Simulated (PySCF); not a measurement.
Gas-phase reaction: 3 Si + 6 FO → 3 SiOF2 + O3

Method: PySCF energies plus ideal-gas RRHO corrections (1 bar). † marks an energy on the PBE0/def2-TZVP geometry and frequencies; other levels use their own. MP2 and CCSD(T) freeze the core. 6-31G* has spherical d functions here. Open shells (unrestricted): Si (multiplicity 3, electronic degeneracy 9), FO (multiplicity 2, electronic degeneracy 4); the rest are closed-shell singlets. Spin-orbit splitting is ignored; it lowers the true energy and changes the entropy of Si, FO. B3LYP is the form with VWN-RPA correlation. SiOF2: computed as isolated molecules; such fragments, hydroxides, amides, oligomers or adducts are transient or little studied in the gas. MP2 isn't extrapolated to the basis-set limit; its ΔH°(298 K) is -4504.1 kJ in def2-SVP and -4867.5 kJ in def2-TZVPP. CCSD(T) isn't extrapolated to the basis-set limit; its ΔH°(298 K) is -4107.6 kJ in def2-SVP and -4454.1 kJ in def2-TZVPP. The harmonic model lacks anharmonicity and excited electronic states, which grow with temperature; levels with a mode under 35 cm⁻¹ are left out. Strong static correlation: O3. Warning, large T1 diagnostic: O3 (CCSD(T)/def2-SVP†, CCSD(T)/def2-TZVPP†).

```
level                ΔE electronic, kJ  ΔH°(298 K), kJ  ΔS°(298 K), J/K  ΔG°(1600 K), kJ
-------------------  -----------------  --------------  ---------------  ---------------
B3LYP/6-31G*                     -4149           -4116             -737            -2927
B3LYP/def2-TZVP†                 -4371           -4338             -738            -3147
BLYP/def2-TZVP†                  -4315           -4282             -738            -3091
CCSD(T)/def2-SVP†                -4141           -4108             -738            -2917
CCSD(T)/def2-TZVPP†              -4487           -4454             -738            -3263
MP2/def2-SVP†                    -4537           -4504             -738            -3313
PBE/def2-SVP                     -4184           -4154             -731            -2979
PBE0/def2-QZVP†                  -4391           -4358             -738            -3167
PBE0/def2-TZVP                   -4358           -4325             -738            -3135
r2SCAN/def2-TZVP†                -4467           -4434             -738            -3243
LDA/def2-TZVP†                   -4804           -4771             -738            -3581
```
ΔH° is lowest at LDA/def2-TZVP† and highest at CCSD(T)/def2-SVP†. No reference value is set beside these.
